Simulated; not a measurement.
Space group P6₃/mmc (No. 194); a = b = 4.513 Å, c = 5.372 Å, α = β = 90.00°, γ = 120.00°

```
atom  site  symmetry       x       y       z
----  ----  --------  ------  ------  ------
Ge      2c      -6m2  0.3333  0.6667  0.2500
Ti      2a      -3m.  0.0000  0.0000  0.0000
Ti      2d      -6m2  0.6667  0.3333  0.2500
```

**Question.** Expand the sites to the full conventional cell.

**Answer.** 6 atoms, in fractional coordinates:

```csv
atom,x,y,z
Ge,0.3333,0.6667,0.2500
Ge,0.6667,0.3333,0.7500
Ti,0.0000,0.0000,0.0000
Ti,0.0000,0.0000,0.5000
Ti,0.3333,0.6667,0.7500
Ti,0.6667,0.3333,0.2500
```

The structure was relaxed: PBE, not spin-polarised, no dispersion term. These elements were put into this structure type; it need not be a real phase. Analysis: spglib and pymatgen, 0.01 Å.
